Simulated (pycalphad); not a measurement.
Source of the numbers: pycalphad with the COST 507 light-alloy database (1999); pressure 1 atm. These are 1990s assessments: newer ones move some temperatures and phases. Amounts are mole fractions of atoms.

Question: Give the equilibrium state of Mg-13.44Zn-0.75Cu (at.%) at 430 K.

Answer: hcp, fraction 0.737, with 0.73 Zn, <0.01 Cu at.%; MGZN, fraction 0.263, with 49.1 Zn, 2.9 Cu at.%.

Question: Give the equilibrium state of Mg-13.44Zn-0.75Cu (at.%) at 730 K.

Answer: 
```
T = 730.00 K, P = 101325 Pa, N = 1 mol of atoms
G = -33773 J/mol, H = 14024 J/mol, S = 65.48 J/(mol K)  (SER reference)
chemical potentials (J/mol): Mg -29797, Zn -56785, Cu -76278
phase             fraction      x(Mg)      x(Zn)      x(Cu)
LIQUID              0.6554     0.7932     0.1954     0.0114
HCP_A3              0.3446     0.9816     0.0184   1.76e-05
```

Database names, with the compositions (at.%) that they take in these runs: MGZN: Zn 48 Mg 48 Cu 3. HCP_A3 is hcp.
